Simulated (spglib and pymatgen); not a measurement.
An unreduced description of a crystal follows.

```xyz
9
Lattice="0.0000 0.0000 5.2452 2.6120 -4.5241 0.0000 7.8359 -4.5241 0.0000" Properties=species:S:1:pos:R:3 pbc="T T T"
O      3.1205    -3.0989     1.3692
O      5.7325    -4.1896     1.3692
O      8.9742    -7.6230     3.4765
O      3.7502    -4.1896     3.4765
O      6.7236    -5.9063     3.4765
O      7.9830    -5.9063     1.3692
Ru     7.3534    -4.3983     2.4228
Ru     4.7413    -2.8902     2.4228
Sr     2.1294    -1.3822     5.0454
```

Problem. Find the space group, the conventional cell and the occupied Wyckoff positions.

Solution. Trigonal, point group -3m, Pearson symbol hP9; the primitive cell holds 9 atoms. Sites, in one of the equivalent choices of origin:

Space group P-31m (No. 162); a = 5.224 Å, b = 5.224 Å, c = 5.245 Å, α = 90.00°, β = 90.00°, γ = 120.00°

| atom | site | symmetry | x | y | z |
|---|---|---|---|---|---|
| Sr | 1a | -3.m | 0.0000 | 0.0000 | 0.0000 |
| Ru | 2d | 3.2 | 0.3333 | 0.6667 | 0.5000 |
| O | 6k | ..m | 0.3795 | 0.3795 | 0.2991 |

The structure is the DFT-relaxed one (GGA, GGA+U or r2SCAN) of Materials Project entry mp-1079784. Analysis: spglib and pymatgen, 0.01 Å.
